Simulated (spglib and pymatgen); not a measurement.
Simulated powder pattern, Co Kα, λ = 1.79026 Å (kinematic, ideal powder, no thermal factors, no anomalous dispersion; the 14 strongest lines at most, above 1 %, up to 2θ = 90°):

```
2θ (°)  I/Imax (%)
------  ----------
15.54           36
29.87           28
37.43           22
38.36          100
43.86           21
46.81           13
50.61           20
53.03          6.3
58.77           29
62.06          8.0
69.78          8.6
73.59          8.8
77.91           13
84.08          9.8
```

Question: To which candidate does the pattern belong?
A. MgTe, F-43m (No. 216), a = b = c = 6.4640 Å, α = β = γ = 90.00°
B. NbTe2, P-3m1 (No. 164), a = b = 3.7205 Å, c = 7.1483 Å, α = β = 90.00°, γ = 120.00°
C. CdTe, F-43m (No. 216), a = b = c = 6.5642 Å, α = β = γ = 90.00°
D. NbTe4, P4/mcc (No. 124), a = b = 6.6225 Å, c = 6.9463 Å, α = β = γ = 90.00°

Answer: D, NbTe4, P4/mcc (No. 124), a = b = 6.6225 Å, c = 6.9463 Å, α = β = γ = 90.00°

Other candidates: NbTe2, DFT-relaxed, Materials Project mp-1018150; MgTe, DFT-relaxed, Materials Project mp-13033; CdTe, DFT-relaxed, Materials Project mp-406.

Coordinates from mp-20196 of the Materials Project (computed, not measured). By spglib and pymatgen, symprec 0.01 Å.
